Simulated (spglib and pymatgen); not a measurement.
## Sr4BiO7: a form to analyse

This cell was written in a non-standard basis with a shifted origin.

```yaml
crystal:
  lattice:
    - [5.20883, 0.00000, 9.24083]
    - [7.04865, 6.18823, 0.00000]
    - [5.20883, 6.18823, 9.24083]
  atoms:
    - { symbol: Bi, position: [0.09246, 0.55635, 0.69240] }
    - { symbol: Bi, position: [0.08126, 0.53655, 0.21220] }
    - { symbol: O, position: [0.29496, 0.36775, 0.66080] }
    - { symbol: O, position: [0.10286, 0.05075, 0.74880] }
    - { symbol: O, position: [0.83206, 0.33995, 0.86910] }
    - { symbol: O, position: [0.35676, 0.76635, 0.52020] }
    - { symbol: O, position: [0.96926, 0.04215, 0.25740] }
    - { symbol: O, position: [0.40826, 0.75715, 0.23630] }
    - { symbol: O, position: [0.27606, 0.33575, 0.15770] }
    - { symbol: O, position: [0.75766, 0.36045, 0.15450] }
    - { symbol: O, position: [0.90306, 0.75485, 0.71510] }
    - { symbol: O, position: [0.74136, 0.32655, 0.46000] }
    - { symbol: O, position: [0.31916, 0.72515, 0.80340] }
    - { symbol: O, position: [0.82826, 0.33805, 0.63190] }
    - { symbol: O, position: [0.88366, 0.73245, 0.28250] }
    - { symbol: O, position: [0.42106, 0.75295, 0.95610] }
    - { symbol: Sr, position: [0.45756, 0.08305, 0.15640] }
    - { symbol: Sr, position: [0.80746, 0.66165, 0.60580] }
    - { symbol: Sr, position: [0.73476, 0.00985, 0.72960] }
    - { symbol: Sr, position: [0.75426, 0.01485, 0.22560] }
    - { symbol: Sr, position: [0.86046, 0.66605, 0.06740] }
    - { symbol: Sr, position: [0.43606, 0.07805, 0.66240] }
    - { symbol: Sr, position: [0.34386, 0.42685, 0.80660] }
    - { symbol: Sr, position: [0.32886, 0.43125, 0.33620] }
```

Question: Reduce this cell to its standard setting and name the space group.

Answer: Monoclinic, point group 2, Pearson symbol mP24; the primitive cell holds 24 atoms. Sites, in one of the equivalent choices of origin:

Space group P2₁ (No. 4); a = 7.049 Å, b = 6.188 Å, c = 9.422 Å, α = 90.00°, β = 101.26°, γ = 90.00°

| atom | site | symmetry | x | y | z |
|---|---|---|---|---|---|
| Sr | 2a | 1 | 0.6114 | 0.8323 | 0.0748 |
| Sr | 2a | 1 | 0.0107 | 0.3603 | 0.1259 |
| Sr | 2a | 1 | 0.0909 | 0.3333 | 0.5593 |
| Sr | 2a | 1 | 0.5083 | 0.3263 | 0.3887 |
| Bi | 2a | 1 | 0.2556 | 0.8416 | 0.2457 |
| O | 2a | 1 | 0.3161 | 0.5863 | 0.1054 |
| O | 2a | 1 | 0.2874 | 0.0628 | 0.0790 |
| O | 2a | 1 | 0.1870 | 0.1078 | 0.3730 |
| O | 2a | 1 | 0.2379 | 0.6214 | 0.4166 |
| O | 2a | 1 | 0.4423 | 0.3794 | 0.6622 |
| O | 2a | 1 | 0.0445 | 0.3019 | 0.8380 |
| O | 2a | 1 | 0.8168 | 0.3924 | 0.3125 |

The structure is the DFT-relaxed one (GGA, GGA+U or r2SCAN) of Materials Project entry mp-1191534. Worked out with spglib and pymatgen to 0.01 Å.
